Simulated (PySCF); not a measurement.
Gas-phase reaction: H2CSiH2 + SiH4 + 4 SiCl2 ⇌ CH3SiCl3 + 5 SiHCl

Method: PySCF energies plus ideal-gas RRHO corrections (1 bar). † marks an energy on the PBE0/def2-TZVP geometry and frequencies; other levels use their own. 6-31G* has spherical d functions here. All species are closed-shell singlets. B3LYP is the form with VWN-RPA correlation. H2CSiH2, SiHCl: computed as isolated molecules; such fragments, hydroxides, amides, oligomers or adducts are transient or little studied in the gas. The harmonic model lacks anharmonicity and excited electronic states, which grow with temperature; levels with a mode under 35 cm⁻¹ are left out. Internal rotation in CH3SiCl3 is treated as a harmonic vibration of one conformer, which makes the entropy rough.

ΔH° and ΔS° at 298 K: B3LYP/6-31G* 169 kJ, 27 J/K; BLYP/def2-TZVP† 203 kJ, 29 J/K; HF/def2-TZVP† 116 kJ, 29 J/K; M06-2X/def2-TZVP† 158 kJ, 29 J/K; PBE/def2-SVP 200 kJ, 28 J/K; PBE/def2-TZVP† 198 kJ, 29 J/K.

### Question
With the heat capacities included, give log10 K (1 bar) at 500, 800, 1000, 1800, 2000 K from B3LYP/6-31G*, BLYP/def2-TZVP†, HF/def2-TZVP†, M06-2X/def2-TZVP†, PBE/def2-SVP, PBE/def2-TZVP†.

### Answer
```csv
T (K),B3LYP/6-31G*,BLYP/def2-TZVP†,HF/def2-TZVP†,M06-2X/def2-TZVP†,PBE/def2-SVP,PBE/def2-TZVP†
500,-16.2,-19.7,-10.5,-15.0,-19.3,-19.1
800,-9.6,-11.7,-6.0,-8.8,-11.5,-11.4
1000,-7.4,-9.0,-4.5,-6.7,-8.9,-8.8
1800,-3.4,-4.3,-1.7,-3.0,-4.2,-4.1
2000,-2.9,-3.7,-1.4,-2.5,-3.6,-3.5
```
